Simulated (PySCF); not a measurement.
Gas-phase reaction: 2 SF + 3 F2 = 2 SF4

Computed with PySCF (xtb for GFN2) and rigid-rotor harmonic-oscillator thermochemistry at 1 bar. 'Table' is the NASA 1993 thermochemical table (part measured, part estimated). S°(298 K) at PBE0/def2-TZVP differs from the NASA 1993 table for SF4 (-5 J/mol/K); whether the harmonic model or the table's entry is off was not settled. † marks an energy on the PBE0/def2-TZVP geometry and frequencies; other levels use their own. 6-31G* has spherical d functions here. Open shells (unrestricted): SF (multiplicity 2, electronic degeneracy 4); the rest are closed-shell singlets. GFN2 has no spin-polarisation term. Spin-orbit splitting is ignored; it lowers the true energy and changes the entropy of SF. B3LYP is the form with VWN-RPA correlation. The harmonic model lacks anharmonicity and excited electronic states, which grow with temperature; levels with a mode under 35 cm⁻¹ are left out. The table's entry may be an old estimate for SF, SF4 (not checked at source).

log10 K (1 bar standard state):

```
T (K)  table  B3LYP/6-31G*  BLYP/def2-TZVP†  GFN2-xTB
-----  -----  ------------  ---------------  --------
500    138.2         119.0            126.0     172.8
800     77.4          65.4             69.7      99.5
1200    43.9          35.8             38.6      59.0
1600    27.2          21.1             23.2      38.9
2000    17.2          12.4             14.0      26.8
```
Ten kJ in ΔG° is worth 1.04 decades in K at 500 K and 0.26 at 2000 K.
